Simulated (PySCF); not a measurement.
Gas-phase reaction: 2 SiCl3OH + 2 Si + 3 H2 ⇌ 2 H3SiOH + 2 SiCl3

Computed with PySCF (xtb for GFN2) and rigid-rotor harmonic-oscillator thermochemistry at 1 bar. † marks an energy on the PBE0/def2-TZVP geometry and frequencies; other levels use their own. CCSD(T) freezes the core. 6-31G* has spherical d functions here. Open shells (unrestricted): Si (multiplicity 3, electronic degeneracy 9), SiCl3 (multiplicity 2); the rest are closed-shell singlets. GFN2 has no spin-polarisation term. Spin-orbit splitting is ignored; it lowers the true energy and changes the entropy of Si. B3LYP is the form with VWN-RPA correlation. SiCl3OH, H3SiOH: computed as isolated molecules; such fragments, hydroxides, amides, oligomers or adducts are transient or little studied in the gas. CCSD(T) isn't extrapolated to the basis-set limit; its ΔH°(298 K) is -402.8 kJ in def2-SVP and -432.8 kJ in def2-TZVPP. The harmonic model lacks anharmonicity and excited electronic states, which grow with temperature; levels with a mode under 35 cm⁻¹ are left out. Internal rotation in SiCl3OH, H3SiOH is treated as a harmonic vibration of one conformer, which makes the entropy rough.

ΔH° and ΔS° at 298 K: B3LYP/6-31G* -451 kJ, -278 J/K; CCSD(T)/def2-SVP† -403 kJ, -277 J/K; GFN2-xTB -829 kJ, -282 J/K; HF/def2-TZVP† -385 kJ, -277 J/K; PBE0/def2-QZVP† -501 kJ, -277 J/K; ωB97M-V/def2-TZVP† -465 kJ, -277 J/K.

### Question
With the heat capacities included, give log10 K (1 bar) at 600, 800, 1000, 1200, 2500 K from B3LYP/6-31G*, CCSD(T)/def2-SVP†, GFN2-xTB, HF/def2-TZVP†, PBE0/def2-QZVP†, ωB97M-V/def2-TZVP†.

### Answer
```
T (K)  B3LYP/6-31G*  CCSD(T)/def2-SVP†  GFN2-xTB  HF/def2-TZVP†  PBE0/def2-QZVP†  ωB97M-V/def2-TZVP†
-----  ------------  -----------------  --------  -------------  ---------------  ------------------
600            24.2               20.0      57.0           18.5             28.6                25.4
800            14.0               10.9      38.6            9.8             17.3                15.0
1000            7.9                5.4      27.6            4.5             10.6                 8.7
1200            3.8                1.7      20.2            1.0              6.0                 4.4
2500           -6.7               -7.7       1.2           -8.0             -5.6                -6.4
```
